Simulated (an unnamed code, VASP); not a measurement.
# Cross-check of CeSb between VASP and the unnamed code, part 2 of 2

Aim: how closely do two programs agree when they are given the same cell, functional and k mesh? The cell is taken from a series of VASP runs on this material, whose earlier steps may have relaxed, scaled or displaced it; both programs get it as it stands.

VASP 6.6.1 and the unnamed code.

So far: Set-up; VASP: relaxation of cell and atoms, r2SCAN, DFT+U.

In doubt: a part-filled 4f shell, where there is one, can sit in one of many states, so energies may not be the lowest and differences between runs may mislead; derivatives with an open 4f shell can jump between states, which bears on forces and vibrations.

### Step 3. The unnamed code: relaxation of cell and atoms, r2SCAN, DFT+U

Level of this step: the unnamed code beside VASP: Kohn-Sham DFT, plane waves, r2SCAN, DFT+U (unnamed code).

The unnamed code runs on its default PAW (the set named soft_2) files.

The same cell, functional, mesh and smearing now go to the unnamed code, which takes its cutoff from its data sets.

Contents of input.yaml:

```yaml
crystal:
  lattice:
    - [0.0, 6.4875111114, 6.5178357986]
    - [3.2437555557, 3.2437555557, 6.5178357986]
    - [3.2437555557, 3.2437555557, 0.0]
  atoms:
    - { symbol: Ce, position: [0.0, 0.0, 0.0], spin: 0.75 }
    - { symbol: Ce, position: [0.5, 0.0, 0.0], spin: -0.75 }
    - { symbol: Sb, position: [0.0, 0.5, 0.5], spin: 0.01 }
    - { symbol: Sb, position: [0.5, 0.5, 0.5], spin: -0.01 }
hamiltonian:
  xc: r2scan
  pseudopotentials: { kind: paw }
  hubbard: { sites: [{ species: Ce, l: f, u_eff: 7.0 }] }
magnetization:
  spin_polarized: true
kpoints:
  mp_grid: { grid: [5, 5, 5] }
scf:
  occupations: { method: gaussian, width: 0.05 }
relax:
  f_tol: 0.01
  max_steps: 60
  cell: { stress_tol: 0.05 }
output:
  forces: true
  stress: true
```

The run is started by

```
$ dft run input.yaml --threads 4 --pin off --max-ram 9216MiB --backend cpu --events-out ev --progress --plain --runs-dir out
```

Numbers of over 12 decimals in the logs are rounded to 6 here.

What it wrote:

```text
basis.fft_grid_basis auto: the FFT boxes are laid along the combinations [[1, -1, 0], [0, 1, -1], [0, 0, 1]] of the cell's own vectors, 4.587, 6.518 and 4.587 Å long. The dense box has 36×48×36 points. Along the cell's own vectors, as sized, it would have 72×60×36, 2.50 times as many. basis.fft_grid_basis: typed keeps the cell's own vectors: state it where this run's energies or levels are differenced outside the engine with another run's, or held beside a run that keeps those vectors.
Ce: projections on atomic orbitals take those of the free atom [Kr 4d10] 4f1 5s2 5p6 5d1 6s2, of charge +0.00 (hamiltonian.pseudopotentials.projection_atoms); the dataset's partial waves leave at most 1.4e-5 of an orbital's norm unspanned inside its sphere
Sb: projections on atomic orbitals take those of the free atom [Kr] 4d10 5s2 5p3, of charge +0.00 (hamiltonian.pseudopotentials.projection_atoms); the dataset's partial waves leave at most 3.6e-6 of an orbital's norm unspanned inside its sphere
band count auto-derived: 46, from the close of a first SCF at 34 (N_el = 54.0; filled up to band 27; 34 by the electrons, moments and atoms)
Engine: dft, aarch64-unknown-linux-gnu
Pseudopotentials: kind: paw
Pseudopotential: Ce, paw, valence charge 12, recommended cutoff 500 eV (meta_gga), Ce.paw
Pseudopotential: Sb, paw, valence charge 15, recommended cutoff 500 eV (meta_gga), Sb.paw
Functional definition: r2SCAN
  parameter k0 = 0.174
  parameter k1 = 0.065
  parameter a1 = 4.9479
  exchange = r2scan_x(k0 = k0, k1 = k1, a1 = a1)
  correlation = r2scan_c
Crystal: 4 atoms, lattice volume = 137.161 Å³
Basis set: ecut = 500 eV, 3531 PW (Γ), FFT grids on a1−a2, a2−a3, a3, exchange–correlation on 144×192×144 points (64 copies of the dense FFT grid, shifted against one another)
Bands: 34, of which v1, the nominal top of the filled ones, is band 27 counted from 1 (26 counted from 0)
Symmetry: 16 space group operations
Space group: P4/mmm (ITA 123), of the structure as read, at distance tolerance 5.2e-5 Å
Magnetic group: BNS 123.350 (UNI 1010), of the structure as read, at distance tolerance 5.2e-5 Å
k-points: 18 of 125
Non-local potential: Ce, projectors of the file, l = 0: 3, l = 1: 2, l = 2: 2, l = 3: 3
Non-local potential: Sb, projectors of the file, l = 0: 2, l = 1: 2, l = 2: 2, l = 3: 2
PAW form: soft (Blöchl's): semilocal exchange-correlation on the pseudo side does not see the compensation charge
PAW frozen core: Ce, regenerated for the run's functional (the file was generated under x = pbe(κ = 0.804, μ = 0.219515), c = pbe(β = 0.066725))
PAW frozen core: Sb, regenerated for the run's functional (the file was generated under x = pbe(κ = 0.804, μ = 0.219515), c = pbe(β = 0.066725))
PAW one-centre angular grid: Ce, 2702 points (default); XC on 160 Gauss nodes
PAW one-centre angular grid: Sb, 590 points (default); XC on 160 Gauss nodes
Initial density: superposition of atomic densities (chi_scale 0.1, normalization cell, long waves kept (reshape's long-wave potential 0.00 eV rms))
Starting moments: Σ|m| = 1.52 μB on 4 of 4 sites
Starting magnetic order: antiferromagnet; a translation exchanges its spin sublattices: spin-degenerate at every k-point
Initial wavefunctions: pseudopotential atomic-orbital guess
Functional: x = r2scan, c = r2scan; τ floored in thin density (d = 2e-4 eV/Å³)
SCF iter   1: F=—  HF=-26185.451945 eV  |F-HF|=—  |Δ(HF+E_count)|=         —  Δρ=8.33e-2 (↑8.33e-2 ↓8.33e-2)  dr2=2.38e1  dr2_τ=4.89e-2  dr2_m=2.02e-1  M=0.000 μB ∫|m|=0.284 μB  β_m=0.30  ethr=3.10e-3  ⟨swp⟩=9.8  Hψ=3031  notcnv=0  defer=1
preconditioner: auto → Kerker (q_TF=auto, 2.336 Å⁻¹)  [metal: Δε(μ)=0.046 eV  Ē_g=6.371 eV  σ=0.050 eV  W_gap=0.47  n_scr=28 (ndim 8)  ℏωp=13.5 eV  f_vac=0.001  D(μ)=6.09/eV (n_scr^D=48)]
spin=Collinear: Kerker preconditioning applied to the charge; magnetization (m = ρ↑ − ρ↓) channel mixes plain (no charge-response kernel on spin).
SCF iter   2: F=—  HF=-26180.235766 eV  |F-HF|=—  |Δ(HF+E_count)|=    5.22e0  Δρ=6.07e-2 (↑6.07e-2 ↓6.07e-2)  dr2=1.25e1  dr2_τ=7.73e-2  dr2_m=1.01e-1  M=0.000 μB ∫|m|=0.273 μB  β_m=0.30  ethr=3.10e-3  ⟨swp⟩=5.6  Hψ=1531  notcnv=0  defer=26  κ⁻¹=1.0e0(r=1)
preconditioner: auto → Resta (q_TF=auto, 2.336 Å⁻¹)  ε∞=5.9  [insulator: Δε(μ)=0.100 eV  Ē_g=6.046 eV  σ=0.050 eV  W_gap=0.76  n_scr=28 (ndim 8)  ℏωp=13.5 eV  f_vac=0.003  D(μ)=4.31/eV (n_scr^D=36)  ε∞_Penn≈5.9]
spin=Collinear: Resta preconditioning applied to the charge; magnetization (m = ρ↑ − ρ↓) channel mixes plain (no charge-response kernel on spin).
SCF iter   3: F=—  HF=-26192.215127 eV  |F-HF|=—  |Δ(HF+E_count)|=    1.20e1  Δρ=4.16e-1 (↑4.16e-1 ↓4.16e-1)  dr2=5.36e2  dr2_τ=3.82e-1  dr2_m=1.07e2  M=0.000 μB ∫|m|=12.291 μB  β_m=0.30  ethr=3.10e-3  ⟨swp⟩=16.8  Hψ=6858  notcnv=1  defer=29  κ⁻¹=1.5e-4(r=2)
SCF iter   4: F=—  HF=-26211.820567 eV  |F-HF|=—  |Δ(HF+E_count)|=    1.96e1  Δρ=4.32e-1 (↑4.32e-1 ↓4.32e-1)  dr2=6.82e2  dr2_τ=8.40e-1  dr2_m=9.57e1  M=0.000 μB ∫|m|=13.968 μB  β_m=1.00  ethr=3.10e-3  ⟨swp⟩=11.4  Hψ=3412  notcnv=0  defer=36  κ⁻¹=1.4e-5(r=3)
[...]
- { symbol: Sb, position: [5.808949305292032e-17, 0.5, 0.500000] }
    - { symbol: Sb, position: [0.500000, 0.500000, 0.5] }
--- Search for a lower minimum behind the relaxation: the rows below count on from the relaxation's ---
Stability of the state it starts from, as read at its close in the collinear treatment: not read, because the mixer in use, unlike msr1, does not test its closes by its own steps (another_mixer); its run was given moments
the translation (0.5, 0, 0) carries every atom to within crystal.symmetry.tolerance of an atom of its element with the starting moment reversed, but both spin channels are solved: the run starts from a saved state that isn't shown to keep it, or this solve from the single point that its walk made first
iter 1 solved again at ethr=5.32e-7 eV; its pass at ethr=3.10e-3 eV (dr2=2.87e-4 eV) is discarded
SCF iter   1: F=-26182.552737 eV  HF=-26182.552737 eV  |F-HF|=1.84e-9  |Δ(HF+E_count)|=         —  Δρ=1.34e-6 (↑1.33e-6 ↓1.34e-6)  dr2=4.75e-9  dr2_τ=2.04e-10  dr2_m=2.09e-11  M=0.000 μB ∫|m|=2.231 μB  β_m=0.30  ethr=5.32e-7  ⟨swp⟩=3.0  Hψ=39869  notcnv=0
eigensolver tolerance schedule: the retry pair's looser diagonalisation over-reported the residual by 60466.09 of it (diagonalisation noise at an unbounded share of the residual, at the tolerance the schedule requests for it); recorded, not acted on — ethr = c·dr2/N_el stays at c = 1.0e-1
spin=Collinear: Resta preconditioning applied to the charge; magnetization (m = ρ↑ − ρ↓) channel mixes plain (no charge-response kernel on spin).
SCF iter   2: F=-26182.552739 eV  HF=-26182.552739 eV  |F-HF|=3.35e-10  |Δ(HF+E_count)|=   1.68e-6  Δρ=4.26e-7 (↑4.24e-7 ↓4.26e-7)  dr2=5.34e-10  dr2_τ=1.32e-10  dr2_m=1.94e-12  M=0.000 μB ∫|m|=2.231 μB  β_m=0.30  ethr=8.79e-12  ⟨swp⟩=6.0  Hψ=20942  notcnv=0  κ⁻¹=1.0e0(r=1)
SCF iter   3: F=-26182.552739 eV  HF=-26182.552739 eV  |F-HF|=1.56e-10  |Δ(HF+E_count)|=  3.64e-11  Δρ=3.16e-7 (↑3.14e-7 ↓3.16e-7)  dr2=2.72e-10  dr2_τ=1.23e-11  dr2_m=1.20e-12  M=0.000 μB ∫|m|=2.231 μB  ethr=1.00e-12  ⟨swp⟩=1.4  Hψ=13322  notcnv=0
SCF 1 converged in 3 iterations: F = -26182.552739 eV  dr2 = 2.72e-10
a single-point calculation of the run's input, under the relaxation's own `scf.mixing.negative_modes` where the relaxation goes by `scf.lower_state_search: light` itself or types `scf.max_iter`, was made at the relaxed geometry, from the density of the relaxation's final state, in 3 SCF iterations in all. It converged +0.0 meV from the relaxation's final energy, with moments (1.01, -1.01, 0.01, -0.01 Bohr magnetons, atom by atom), which does not count as lower, and the relaxation's result stands. No further magnetic order was relaxed to its end, and one can end lower (see `relax.adjacent_minimum`). [rest of the remark cut]
SCF converged after 5 iterations
Stability not checked: this state was not tested for a lower state beside it, because the mixer in use, unlike msr1, does not test its closes by its own steps (another_mixer; see scf.mixing.algorithm and scf.lower_state_search)
Magnetization: 0.0000 μB (27.0000 up, 27.0000 down)
Absolute magnetization: 2.1951 μB (∫|ρ↑−ρ↓|, with the PAW one-centre terms)
Spin contamination: 1.0078 ħ² per cell (⟨S²⟩ above its minimum at these occupations)
Per-site moments (μB) at R_I (Å): [(1.010529, 1.342671), (-1.010529, 1.342671), (0.00567674, 1.342671), (-0.00567673, 1.342671)]
Free energy (F): -26182.552739 eV
Harris-Foulkes:  -26182.552739 eV  (|F-HF|=2.18e-11)
Internal energy: -26182.552237 eV  (E = F + TS)
E sigma→0 (E₀):  -26182.552488 eV
Entropy (-TS):   -0.000502 eV (-0.125 meV/atom)
Fermi energy:    9.801136 eV
--- Per-component energies (eV) ---
  E_band       = -464.666586
  E_kinetic    = 1147.008248
  E_local      = -4342.099506  (includes V_loc(G=0)·N_el)
  E_nonlocal   = 648.152133
  E_hartree    = 1866.169137
  E_xc         = -690.244319
  E_vxc        = -755.464693  (∫ρ·V_xc dr)
  E_hubbard    = 0.326933  (on-site DFT+U / exact-exchange correction)
  E_vhub       = -6.666665  (the Hubbard potential's part of the band-sum identity)
  E_paw        = -20203.096882  (= ΣΔE_a)
  E_vpaw       = -930.561255  (= ΣTr[D̂ρ^β])
  E_aug_tail   = -0.000001  (compensation charges beyond the density's cutoff)
  E_vtau       = 42.627042  (kinetic-family band-sum trace: ∫τ·v_τ [+ j·A + Jᵃ·Aᵃ] dr)
  E_ewald      = -4609.944807
  E_core_change = 1.176827  (= ΣΔE_core)
  E_smearing   = -0.000502  (= −TS)
  E_closure    = -0.000000  (closes the sum)
  Σ components = -26182.552739   (vs F -26182.552739, Δ=0.00e0)
--- Forces (eV/Å), atoms counted from 1 ---
  atom   1  Ce     0.00000000     0.00000000     0.00000000
  atom   2  Ce     0.00000000     0.00000000     0.00000000
  atom   3  Sb     0.00000000     0.00000000     0.00000000
  atom   4  Sb     0.00000000     0.00000000     0.00000000
  max |Σ_I F_I| component: 0.00e0 eV/Å
--- Stress (GPa, compression-positive) ---
       -0.003727      -0.000002      -0.000001
        0.000005      -0.003728       0.000003
       -0.000003       0.000001       0.000721
  P = ⅓ Tr σ = -0.0022 GPa (-0.022 kbar)
--- Band table (eV; the first three rows and the last of 126) ---
  k-point 0 ↑: bands = [... 23 lower, 9.3945, 9.6272, 10.2171, 10.2171, 10.2198, 11.1188, 11.1188, 11.1346, ... 15 higher]
  k-point 1 ↑: bands = [... 23 lower, 8.3769, 8.7333, 8.9566, 8.9599, 10.8386, 11.6392, 11.6531, 11.7170, ... 15 higher]
  k-point 2 ↑: bands = [... 23 lower, 7.9332, 8.0127, 8.0324, 8.0358, 12.4469, 12.6895, 12.7242, 12.8031, ... 15 higher]
  k-point 62 ↓: bands = [... 23 lower, 8.1882, 8.2888, 8.7503, 8.8735, 10.7633, 11.7404, 12.5882, 12.8176, ... 15 higher]
--- Relaxed structure (6 steps of the walk, 6 accepted, 2 SCFs on fresh bases) ---
  F+E_penalty+E_count = -26182.55273855 eV   max|allowed force component| = 0.000e0 eV/Å   (the final SCF, on the basis selected at the relaxed cell)
  cell:  # Å, volume = 137.9447 Å³
    - [1.7751006600346562e-7, 6.509981, 6.509919]
    - [3.254991, 3.254990, 6.509920]
    - [3.254990, 3.254990, 5.023793618825427e-8]
  atoms:
    - { symbol: Ce, position: [0, 0, 0] }
    - { symbol: Ce, position: [0.5, 1.1102230246251565e-16, -5.551115123125783e-17] }
    - { symbol: Sb, position: [5.808949305292032e-17, 0.5, 0.500000] }
    - { symbol: Sb, position: [0.500000, 0.500000, 0.5] }
```

Run time: 23 min. Hardware: 4 threads of Arm Neoverse V1, shared host; peak memory 2.7 GiB.

### Step 4. Comparison

Known differences besides the potentials themselves: U acts on the PAW sphere in VASP and on atomic orbitals in the unnamed code, so only states and trends compare; VASP keeps PBE cores, the unnamed code makes them for the functional; both relaxations stop at a tolerance, which leaves soft axes loose, and VASP keeps its plane-wave basis; the data sets hold 54 valence electrons in the unnamed code (default PAW (the set named soft_2) files) and 34 in VASP; the cutoff is 500 eV in the unnamed code and 400 eV in VASP; the unnamed code adds a Pulay correction to the stress that steers its cell, VASP none; site moments are counted in spheres of each program's own size. Total energies have different zeros and are not compared.

Compared:

| quantity | unnamed code | VASP | difference |
| --- | --- | --- | --- |
| volume (Å³) | 137.94 | 136.06 | +1.38 % |
| edge a after relaxation, in the typed setting (Å) | 9.207 | 9.170 | +0.40 % |
| edge b after relaxation, in the typed setting (Å) | 7.973 | 7.947 | +0.33 % |
| edge c after relaxation, in the typed setting (Å) | 4.603 | 4.576 | +0.59 % |
| moment on Ce1 (μB) | -1.01 | -1.05 | +0.04 |
| moment on Ce2 (μB) | 1.01 | 1.05 | -0.04 |

Without spin-orbit coupling the overall direction of the spins is arbitrary; the signs of the unnamed code's moments are turned here to match VASP's. The walks stopped with 0.00 GPa left in the unnamed code and 0.01 GPa in VASP; each walk ends within a tolerance, so the volume difference is uncertain by about these residues over the bulk modulus, most in soft cells. Found at a tolerance of 0.01 Å, the end structures differ in symmetry: Fm-3m in the unnamed code, I4/mmm in VASP; the atoms lie within 0.05 Å of each other, which can come from where the walks stopped or from unlike electronic states.

### Step 5. Outcome

```json
{"difference in volume (relaxation of cell and atoms, r2SCAN, DFT+U)": "1.4 %"}
```

In words: The difference in volume is 1.4 % (relaxation of cell and atoms, r2SCAN, DFT+U). How closely two codes agree says nothing of how well the functional describes the real material.

[Lines on the potential files, build, host, timing and source positions are cut from VASP's logs without a mark.]

[Logs are printed without paths, hosts, clocks, repeated set-up lines and the standing remarks that a program may print on its own settings, such as how far it seeks lower states.]

[Hosts, paths, dates, database ids (printed as entryN), source tags and the programs' standing remarks are cut or masked in the printed files.]
